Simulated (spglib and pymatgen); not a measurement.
```
LiO8
1.0
    3.94921    -2.95066     0.00000
    3.94921     2.95066     0.00000
   -2.85692     0.00000     4.40430
Li O
1 8
Direct
  0.78275   0.78275   0.05785
  0.33490   0.77292   0.96372
  0.77292   0.33490   0.96372
  0.21297   0.63389   0.03192
  0.63389   0.21297   0.03192
  0.27569   0.27569   0.40642
  0.69960   0.69960   0.58396
  0.15043   0.15043   0.47631
  0.82741   0.82741   0.51785
```

Question: Give the reciprocal lattice vectors (with 2π) and the volume of the Brillouin zone.

Answer: rows in 1/Å:
```
 0.7955  -1.0647   0.5160
 0.7955   1.0647   0.5160
 0.0000   0.0000   1.4266
```

Zone volume 2.417 Å⁻³.

Question: Reduce the Γ-centred 8×8×8 Monkhorst–Pack mesh by symmetry and time reversal: how many points are left?

Answer: 150 of 512.

The structure is the DFT-relaxed one (GGA, GGA+U or r2SCAN) of Materials Project entry mp-1235059. (spglib and pymatgen; tolerance 0.01 Å.)
